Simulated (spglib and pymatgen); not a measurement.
# Pr$_{3}$(P$_{3}$Pd$_{10}$)$_{2}$ in Fm-3m

```cif
data_P24Pd80Pr12
_chemical_formula_sum 'Pr12 P24 Pd80'
_space_group_name_H-M_alt 'Fm-3m'
_space_group_IT_number 225
_space_group_name_Hall '-F 4 2 3'
_cell_length_a 12.31050
_cell_length_b 12.31050
_cell_length_c 12.31050
_cell_angle_alpha 90.000
_cell_angle_beta 90.000
_cell_angle_gamma 90.000
loop_
_atom_site_label
_atom_site_type_symbol
_atom_site_symmetry_multiplicity
_atom_site_Wyckoff_symbol
_atom_site_fract_x
_atom_site_fract_y
_atom_site_fract_z
_atom_site_occupancy
Pr1 Pr 8 c 0.25000 0.25000 0.25000 1
Pr2 Pr 4 a 0.00000 0.00000 0.00000 1
P1 P 24 e 0.00000 0.00000 0.26273 1
Pd1 Pd 32 f 0.38644 0.38644 0.38644 1
Pd2 Pd 48 h 0.00000 0.17369 0.17369 1
```

Question: How many optical modes are there at Γ, of which symmetry, and which show in IR and Raman spectra?

Answer: Point group m-3m, 29 atoms in the primitive cell, 87 modes. Γ = 3A1g + A2g + 4Eg + 4T1g + 6T2g + 2A2u + 2Eu + 9T1u + 4T2u. Acoustic: T1u. IR active: 8T1u. Raman active: 3A1g + 4Eg + 6T2g. Silent: A2g + 4T1g + 2A2u + 2Eu + 4T2u. (Labels as in phonopy's character tables, standard setting.)

Question: Can this crystal be polar, piezoelectric or chiral, and how many independent tensor components has it?

Answer: 
| Quantity | Result |
|---|---|
| Point group | m-3m |
| Centre of inversion | yes |
| Chiral (Sohncke) group | no |
| Spontaneous polarisation | forbidden |
| Dielectric tensor | 1 independent; non-zero ε11, ε22, ε33 |
| Piezoelectric tensor | all zero |
| Elastic tensor | 3 independent; non-zero C11, C12, C13, C22, C23, C33, C44, C55, C66 |

(Cartesian frame: a along x, b in the xy plane; Voigt indices.)

Structure: Materials Project mp-1209430, relaxed with DFT. Worked out with spglib and pymatgen to 0.01 Å.
